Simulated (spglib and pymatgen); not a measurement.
# Nd4Ge3Rh4: one structure

```cif
data_Ge12Nd16Rh16
_chemical_formula_sum 'Nd16 Ge12 Rh16'
_space_group_name_H-M_alt 'C2/c'
_space_group_IT_number 15
_space_group_name_Hall '-C 2yc'
_cell_length_a 21.12183
_cell_length_b 5.69671
_cell_length_c 8.00548
_cell_angle_alpha 90.000
_cell_angle_beta 110.042
_cell_angle_gamma 90.000
loop_
_space_group_symop_operation_xyz
  'x, y, z'
  '-x, -y, -z'
  '-x, y, -z+1/2'
  'x, -y, z+1/2'
  'x+1/2, y+1/2, z'
  '-x+1/2, -y+1/2, -z'
  '-x+1/2, y+1/2, -z+1/2'
  'x+1/2, -y+1/2, z+1/2'
loop_
_atom_site_label
_atom_site_type_symbol
_atom_site_symmetry_multiplicity
_atom_site_Wyckoff_symbol
_atom_site_fract_x
_atom_site_fract_y
_atom_site_fract_z
_atom_site_occupancy
Nd1 Nd 8 f 0.17046 0.38573 0.39855 1
Nd2 Nd 8 f 0.06711 0.14741 0.66926 1
Ge1 Ge 4 e 0.00000 0.35663 0.25000 1
Ge2 Ge 8 f 0.17241 0.11962 0.06019 1
Rh1 Rh 8 f 0.06191 0.36476 0.01700 1
Rh2 Rh 8 f 0.27927 0.35060 0.18399 1
```

Problem. Compute the powder pattern for Cu Kα radiation (λ = 1.54184 Å).

Solution. Simulated powder pattern, Cu Kα, λ = 1.54184 Å (kinematic, ideal powder, no thermal factors, no anomalous dispersion; the 30 strongest lines at most, above 1 %, up to 2θ = 90°):

| 2θ (°) | I/Imax (%) | hkl |
|---|---|---|
| 19.13 | 8.2 | (-1 1 1) |
| 24.31 | 21 | (-4 0 2) |
| 27.76 | 8.4 | (-3 1 2) |
| 30.07 | 37 | (112) |
| 32.90 | 15 | (511) |
| 33.63 | 43 | (-7 1 1) |
| 33.65 | 79 | (021) |
| 34.52 | 56 | (402) |
| 35.37 | 11 | (710) |
| 35.90 | 8.3 | (-8 0 2) |
| 36.12 | 68 | (-7 1 2) |
| 36.22 | 38 | (800) |
| 36.29 | 58 | (-4 2 1) |
| 37.23 | 100 | (-3 1 3) |
| 40.33 | 89 | (421) |
| 40.87 | 20 | (711) |
| 42.19 | 11 | (-7 1 3) |
| 43.68 | 10 | (-10 0 2) |
| 48.28 | 27 | (-3 1 4) |
| 53.45 | 10 | (821) |
| 53.91 | 17 | (-11 1 3) |
| 59.02 | 22 | (-7 3 2) |
| 59.79 | 13 | (-3 3 3)+(-13 1 1) |
| 62.40 | 11 | (-12 2 1)+(731) |
| 65.55 | 17 | (040) |
| 65.94 | 11 | (115) |
| 68.13 | 15 | (-3 3 4) |
| 71.51 | 15 | (-14 2 1) |
| 72.59 | 15 | (-10 2 5) |
| 76.24 | 8.4 | (442) |

Structure: Materials Project mp-3375, relaxed with DFT. (spglib and pymatgen; tolerance 0.01 Å.)
